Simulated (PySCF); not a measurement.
Gas-phase reaction: TeF4 + C4H10 (n-butane) ⇌ Te(CH3)2 + 2 CH2F2

Energies from PySCF, thermal terms from the rigid-rotor harmonic-oscillator model, ideal gas at 1 bar. S°(298 K) at PBE0/def2-TZVP differs from the NASA 1993 table for C4H10 (n-butane) (-9 J/mol/K); whether the harmonic model or the table's entry is off was not settled. † marks an energy on the PBE0/def2-TZVP geometry and frequencies. MP2 freezes the core. All species are closed-shell singlets. B3LYP is the form with VWN-RPA correlation. Te: scalar-relativistic def2 core potential, no spin-orbit coupling. MP2 isn't extrapolated to the basis-set limit; its ΔH°(298 K) is 118.6 kJ in def2-SVP and 178.9 kJ in def2-TZVPP. The harmonic model lacks anharmonicity and excited electronic states, which grow with temperature; levels with a mode under 35 cm⁻¹ are left out. Internal rotation in C4H10 (n-butane) is treated as a harmonic vibration of one conformer, which makes the entropy rough. Soft modes under 120 cm⁻¹ make the harmonic entropy rough for Te(CH3)2.

ΔH° and ΔS° at 298 K: B3LYP/def2-TZVP† 188 kJ, 179 J/K; BLYP/def2-TZVP† 204 kJ, 179 J/K; HF/def2-TZVP† 94 kJ, 179 J/K; M06-2X/def2-TZVP† 193 kJ, 179 J/K; MP2/def2-SVP† 119 kJ, 179 J/K; MP2/def2-TZVPP† 179 kJ, 179 J/K.

Q: With the heat capacities included, give log10 K (1 bar) at 500, 800, 1000, 1800, 2500 K from B3LYP/def2-TZVP†, BLYP/def2-TZVP†, HF/def2-TZVP†, M06-2X/def2-TZVP†, MP2/def2-SVP†, MP2/def2-TZVPP†.

A: 
```json
[
 {"T (K)": "500", "B3LYP/def2-TZVP†": "-10.3", "BLYP/def2-TZVP†": "-12.1", "HF/def2-TZVP†": "-0.6", "M06-2X/def2-TZVP†": "-10.9", "MP2/def2-SVP†": "-3.1", "MP2/def2-TZVPP†": "-9.4"},
 {"T (K)": "800", "B3LYP/def2-TZVP†": "-3.2", "BLYP/def2-TZVP†": "-4.3", "HF/def2-TZVP†": "2.9", "M06-2X/def2-TZVP†": "-3.6", "MP2/def2-SVP†": "1.3", "MP2/def2-TZVPP†": "-2.6"},
 {"T (K)": "1000", "B3LYP/def2-TZVP†": "-0.9", "BLYP/def2-TZVP†": "-1.7", "HF/def2-TZVP†": "4.0", "M06-2X/def2-TZVP†": "-1.2", "MP2/def2-SVP†": "2.7", "MP2/def2-TZVPP†": "-0.4"},
 {"T (K)": "1800", "B3LYP/def2-TZVP†": "3.1", "BLYP/def2-TZVP†": "2.6", "HF/def2-TZVP†": "5.8", "M06-2X/def2-TZVP†": "2.9", "MP2/def2-SVP†": "5.1", "MP2/def2-TZVPP†": "3.3"},
 {"T (K)": "2500", "B3LYP/def2-TZVP†": "4.3", "BLYP/def2-TZVP†": "4.0", "HF/def2-TZVP†": "6.3", "M06-2X/def2-TZVP†": "4.2", "MP2/def2-SVP†": "5.8", "MP2/def2-TZVPP†": "4.5"}
]
```
